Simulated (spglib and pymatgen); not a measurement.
Space group F-43m (No. 216); a = b = c = 7.214 Å, α = β = γ = 90.00°

| atom | site | symmetry | x | y | z |
|---|---|---|---|---|---|
| Y | 4c | -43m | 0.2500 | 0.2500 | 0.2500 |
| Sc | 4b | -43m | 0.5000 | 0.5000 | 0.5000 |
| Fe | 16e | .3m | 0.8747 | 0.8747 | 0.8747 |

Question: Expand the sites to the full conventional cell.

Answer: 24 atoms, in fractional coordinates:

| atom | x | y | z |
|---|---|---|---|
| Y | 0.2500 | 0.2500 | 0.2500 |
| Y | 0.2500 | 0.7500 | 0.7500 |
| Y | 0.7500 | 0.2500 | 0.7500 |
| Y | 0.7500 | 0.7500 | 0.2500 |
| Sc | 0.0000 | 0.0000 | 0.5000 |
| Sc | 0.0000 | 0.5000 | 0.0000 |
| Sc | 0.5000 | 0.0000 | 0.0000 |
| Sc | 0.5000 | 0.5000 | 0.5000 |
| Fe | 0.1253 | 0.1253 | 0.8747 |
| Fe | 0.1253 | 0.3747 | 0.6253 |
| Fe | 0.1253 | 0.6253 | 0.3747 |
| Fe | 0.1253 | 0.8747 | 0.1253 |
| Fe | 0.3747 | 0.1253 | 0.6253 |
| Fe | 0.3747 | 0.3747 | 0.8747 |
| Fe | 0.3747 | 0.6253 | 0.1253 |
| Fe | 0.3747 | 0.8747 | 0.3747 |
| Fe | 0.6253 | 0.1253 | 0.3747 |
| Fe | 0.6253 | 0.3747 | 0.1253 |
| Fe | 0.6253 | 0.6253 | 0.8747 |
| Fe | 0.6253 | 0.8747 | 0.6253 |
| Fe | 0.8747 | 0.1253 | 0.1253 |
| Fe | 0.8747 | 0.3747 | 0.3747 |
| Fe | 0.8747 | 0.6253 | 0.6253 |
| Fe | 0.8747 | 0.8747 | 0.8747 |

The structure is the DFT-relaxed one (GGA, GGA+U or r2SCAN) of Materials Project entry mp-1215942. Analysis: spglib and pymatgen, 0.01 Å.
